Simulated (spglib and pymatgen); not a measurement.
# ZnPt$_{3}$ in Pm-3m

Space group Pm-3m (No. 221); a = 3.8985 Å, b = 3.8985 Å, c = 3.8985 Å, α = 90.00°, β = 90.00°, γ = 90.00°

| atom | site | symmetry | x | y | z |
|---|---|---|---|---|---|
| Zn | 1a | m-3m | 0.0000 | 0.0000 | 0.0000 |
| Pt | 3c | 4/mm.m | 0.0000 | 0.5000 | 0.5000 |

Decompose the zone-centre vibrations into irreducible representations and say which are IR or Raman active.

Point group m-3m, 4 atoms in the primitive cell, 12 modes. Γ = 3T1u + T2u. Acoustic: T1u. IR active: 2T1u. Raman active: none. Silent: T2u. (Labels as in phonopy's character tables, standard setting.)

Structure: Materials Project mp-30856, relaxed with DFT. By spglib and pymatgen, symprec 0.01 Å.
